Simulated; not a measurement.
Planning a run of the program on CsH (rocksalt (001) film, 3 layers). The input:

```yaml
crystal:
  lattice:
    - [4.5085128368, 0.0, 0.0]
    - [0.0, 4.5085128368, 0.0]
    - [0.0, 0.0, 35.3]
  atoms:
    - { symbol: Cs, position: [0.0, 0.0, 0.4145162091] }
    - { symbol: H, position: [0.5, 0.5, 0.4155705441] }
    - { symbol: Cs, position: [0.5, 0.5, 0.5] }
    - { symbol: H, position: [0.0, 0.0, 0.5] }
    - { symbol: Cs, position: [0.0, 0.0, 0.5854837909] }
    - { symbol: H, position: [0.5, 0.5, 0.5844294559] }
  periodic: [true, true, false]
kpoints:
  mp_grid: { grid: [4, 4, 1] }
hamiltonian:
  xc: lda
scf:
  occupations: { method: fixed }
gw:
  n_empty_bands: 412
  ecut_chi: 100
  qp_bands: [v1, c1]
  qp_kpoints: []
  bse:
    transition_bands: [v3, c6]
    qp_source: scissors
    spin: both
    broadening: 0.05
    e_max: 8
    de: 0.05
    n_excitons: 12
    scissors: 2.389
```

```sh
dft run input.yaml --threads 4 --pin off --max-ram 17510MiB --backend cpu --events-out ev --progress --plain --runs-dir out
```

**Question.** Estimate wall time and host memory on 4 threads of Arm Neoverse V2, shared host.

It took 1.9 min; on shared hardware allow 58 s to 3.9 min. Peak host memory was 3.9 GiB. The sizes that set the cost: 14101 plane waves a state, 6 irreducible k points, 427 bands summed, 1645 plane waves in the screening, 291 rows in the electron-hole matrix and 8 SCF cycles.

The matrix is small, so building the kernel's matrix elements and any screening outweighs its diagonalisation.

[Paths, hosts, dates, memory and timing lines, banners, echoed tables and standing remarks are left out of the program output.]

[Logs are printed without paths, hosts, clocks, repeated set-up lines and the standing remarks that a program may print on its own settings, such as how far it seeks lower states.]

[Runs of the session that timed out or met a known fault of the program may be left out.]

[Cells called generated may have been cut or substituted from an entry of the Crystallography Open Database or the Materials Project.]

[Hosts, paths, dates, database ids (printed as entryN), source tags and the programs' standing remarks are cut or masked in the printed files.]
